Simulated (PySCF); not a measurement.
Gas-phase reaction: InCl3.NH3 ⇌ InCl3 + NH3

Energies from PySCF, thermal terms from the rigid-rotor harmonic-oscillator model, ideal gas at 1 bar. † marks an energy on the PBE0/def2-TZVP geometry and frequencies. All species are closed-shell singlets. In: scalar-relativistic def2 core potential, no spin-orbit coupling. Adducts (InCl3.NH3) have no counterpoise correction, and HF, PBE, BLYP, B3LYP and PBE0 lack dispersion. InCl3.NH3: computed as isolated molecules; such fragments, hydroxides, amides, oligomers or adducts are transient or little studied in the gas.

PBE0/def2-QZVP† gives ΔH°(298 K) = 111 kJ.

What do LDA/def2-TZVP†, BLYP/def2-TZVP†, ωB97M-V/def2-TZVP† give?

LDA/def2-TZVP†: 138 kJ; BLYP/def2-TZVP†: 90 kJ; ωB97M-V/def2-TZVP†: 125 kJ. For scale, ΔH°(298 K) is 111 kJ at this level, 125 kJ at ωB97M-V/def2-TZVP†, and runs from 90 to 145 kJ over the 16 levels computed.
